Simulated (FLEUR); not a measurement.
Worked example: self-consistent single point of LiH (I4mm, 2 atoms in the cell) in FLEUR.

Computed with PBE, all-electron FLAPW (FLEUR), scalar-relativistic valence run with FLEUR.

The change in words: lattice scaled by 0.98; lo: {Li: [], H: []} → {Li: [SCLO 2s eDeriv=2], H: [SCLO 1s eDeriv=2]}. Reference geometry:
```yaml
crystal:
  lattice:
    - [0.00000, 2.05020, 2.05020]
    - [2.05020, 0.00000, 2.05020]
    - [2.05020, 2.05020, 0.00000]
  atoms:
    - { symbol: Li, position: [0.01219, 0.01219, 0.98781] }
    - { symbol: H, position: [0.50000, 0.50000, 0.50000] }
```

Reference input (self-consistent single point, DFT, PBE, all-electron FLAPW (FLEUR), scalar-relativistic valence): Kmax = 4 1/bohr; GmaxXC = 16 1/bohr; xcFunctional = pbe; jspins = 1; l_soc = F; mode = hist; fermiSmearingEnergy = 0.00183747 Htr; mesh (inpgen div1-3) = 4 4 4; inpgen gamma flag = true; Gmax = 16 1/bohr; numbands = 0; maxIterBroyd = 99. This run's input differs from it in these lines:

```diff
@@ -6,3 +6,3 @@
 0.7071067812 0.7071067812 -0.0000000000
-5.4791109402
+5.3695287214
 1.0 1.0 1.0
@@ -43,5 +43,5 @@
          <bravaisMatrix>
-            <row-1>    0.0000000000000000     3.8743165007625278     3.8743165007625278</row-1>
-            <row-2>    3.8743165007625278     0.0000000000000000     3.8743165007625278</row-2>
-            <row-3>    3.8743165007625278     3.8743165007625278     0.0000000000000000</row-3>
+            <row-1>    0.0000000000000000     3.7968301707501060     3.7968301707501060</row-1>
+            <row-2>    3.7968301707501060     0.0000000000000000     3.7968301707501060</row-2>
+            <row-3>    3.7968301707501060     3.7968301707501060     0.0000000000000000</row-3>
          </bravaisMatrix>
@@ -59,2 +59,3 @@
          <energyParameters s="2" p="2" d="3" f="4"/>
+         <lo type="SCLO" l="0" n="2" eDeriv="2"/>
       </species>
@@ -69,2 +70,3 @@
          <energyParameters s="1" p="2" d="3" f="4"/>
+         <lo type="SCLO" l="0" n="1" eDeriv="2"/>
       </species>
```

The program printed (abridged):

```
      Welcome to FLEUR        (www.flapw.de)
      MaX-Release 8.1          (www.max-centre.eu)

 ========== k-point set info ==========
 Selected k-point list: default-1
 k-point list type: mesh
 4 x 4 x 4
 Number of k points: 13

 ------------Calculation Setup---------------------------
 Number of basis functions:          127
************FLEUR-Warning*****************
Error message: Too low eigenvalue detected
Error occurred in subroutine: fermi
Hint: If the lowest eigenvalue is more than 1Htr below the lowest energy parameter, you probably have picked up a ghoststate
Error from PE:0/1
Warnings not ignored. To make the warning nonfatal create a file 'JUDFT_WARN_ONLY' in the working directory or start FLEUR with the -warn_only command line option.
```

The program stopped with an error. 

The starting cell has typed, rounded lattice constants, without a prior relaxation at this level. Its lattice was rescaled by up to half a per cent. One atom was moved a little off its site on purpose. For this run, on top of that: lattice scaled by 0.98. Values depend on the basis (sphere radii, cutoffs, local orbitals), which need not be converged.
